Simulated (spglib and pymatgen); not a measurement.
# Cs₈Na₄YHo₃Cl₂₄: one structure

This cell was written in a non-standard basis with a shifted origin.

```
CELL_PARAMETERS angstrom
      7.11286    -0.61038    -2.91018
      0.74957   -73.53248    17.25472
      2.94820   -25.29341     2.29932
ATOMIC_POSITIONS crystal
  Cl 0.07490 0.59289 0.78317
  Cl 0.59240 0.11039 0.23067
  Cl 0.07480 0.47219 0.26577
  Cl 0.10980 0.36029 0.23077
  Cl 0.11000 0.61039 0.23057
  Cl 0.07840 0.34509 0.77617
  Cl 0.10640 0.85909 0.23417
  Cl 0.59240 0.47219 0.26577
  Cl 0.10640 0.73749 0.72017
  Cl 0.59240 0.72229 0.26557
  Cl 0.11000 0.98979 0.71297
  Cl 0.07500 0.72229 0.26557
  Cl 0.59240 0.85909 0.23417
  Cl 0.10980 0.23969 0.71337
  Cl 0.59240 0.36029 0.23077
  Cl 0.59240 0.61039 0.23057
  Cl 0.59240 0.22349 0.26217
  Cl 0.07500 0.84289 0.78297
  Cl 0.07840 0.22349 0.26217
  Cl 0.07490 0.97219 0.26567
  Cl 0.10990 0.11039 0.23067
  Cl 0.07480 0.09279 0.78337
  Cl 0.59240 0.97219 0.26567
  Cl 0.10990 0.48969 0.71317
  Cs 0.59240 0.85379 0.74817
  Cs 0.59240 0.47883 0.74817
  Cs 0.59240 0.97876 0.74817
  Cs 0.59240 0.22879 0.74817
  Cs 0.59240 0.10383 0.74817
  Cs 0.59240 0.72886 0.74817
  Cs 0.59240 0.35373 0.74817
  Cs 0.59240 0.60376 0.74817
  Ho 0.59240 0.79126 0.74817
  Ho 0.59240 0.54129 0.74817
  Ho 0.59240 0.29133 0.74817
  Na 0.59240 0.66633 0.74817
  Na 0.59240 0.41626 0.74817
  Na 0.59240 0.91626 0.74817
  Na 0.59240 0.16633 0.74817
  Y  0.59240 0.04129 0.74817
```

### Question
Reduce this cell to its standard setting and name the space group.

### Answer
Trigonal, point group -3m, Pearson symbol hR40; the primitive cell holds 40 atoms. Sites, in one of the equivalent choices of origin:

Space group R-3m, hexagonal axes (No. 166); a = b = 7.7094 Å, c = 75.5335 Å, α = β = 90.00°, γ = 120.00°

| atom | site | symmetry | x | y | z |
|---|---|---|---|---|---|
| Cs | 6c | 3m | 0.0000 | 0.0000 | 0.1875 |
| Cs | 6c | 3m | 0.0000 | 0.0000 | 0.0625 |
| Cs | 6c | 3m | 0.0000 | 0.0000 | 0.3124 |
| Cs | 6c | 3m | 0.0000 | 0.0000 | 0.4375 |
| Na | 6c | 3m | 0.0000 | 0.0000 | 0.1250 |
| Na | 6c | 3m | 0.0000 | 0.0000 | 0.3750 |
| Y | 3a | -3m | 0.0000 | 0.0000 | 0.0000 |
| Ho | 6c | 3m | 0.0000 | 0.0000 | 0.2500 |
| Ho | 3b | -3m | 0.0000 | 0.0000 | 0.5000 |
| Cl | 18h | .m | 0.1725 | 0.3449 | 0.1465 |
| Cl | 18h | .m | 0.5059 | 0.0117 | 0.0632 |
| Cl | 18h | .m | 0.1620 | 0.3240 | 0.0202 |
| Cl | 18h | .m | 0.3450 | 0.1725 | 0.1034 |

Coordinates from mp-1226101 of the Materials Project (computed, not measured). By spglib and pymatgen, symprec 0.01 Å.
